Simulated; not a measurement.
# GePt structure problem

```
CELL_PARAMETERS angstrom
      3.87779     0.00000     0.00000
     -1.93889     3.35826     0.00000
      0.00000     0.00000     5.41802
ATOMIC_POSITIONS crystal
  Pt 0.00000 0.00000 0.00000
  Pt 0.00000 0.00000 0.50000
  Ge 0.33333 0.66667 0.25000
  Ge 0.66667 0.33333 0.75000
```

Question: Compute the reciprocal basis b1, b2, b3 (a_i·b_j = 2π δ_ij).

Answer: rows in 1/Å:
```
1.6203  0.9355  0.0000
0.0000  1.8710  0.0000
0.0000  0.0000  1.1597
```

Zone volume 3.516 Å⁻³.

Question: How many irreducible k-points remain of a Γ-centred 10×10×6 mesh, with time reversal?

Answer: 56 of 600.

Question: Give a standard band path and its points in this reciprocal basis.

Answer: Several could match; the one computed here: the path of Hinuma et al. (seekpath, lattice type hP2): Γ–M, M–K, K–Γ, Γ–A, A–L, L–H, H–A, L–M, H–K.

```
point      k1      k2      k3
-----  ------  ------  ------
Γ      0.0000  0.0000  0.0000
M      0.5000  0.0000  0.0000
K      0.3333  0.3333  0.0000
A      0.0000  0.0000  0.5000
L      0.5000  0.0000  0.5000
H      0.3333  0.3333  0.5000
```

Relaxed structure: PBE, not spin-polarised, no dispersion term. These elements were put into this structure type; it need not be a real phase. Analysis: spglib and pymatgen, 0.01 Å.
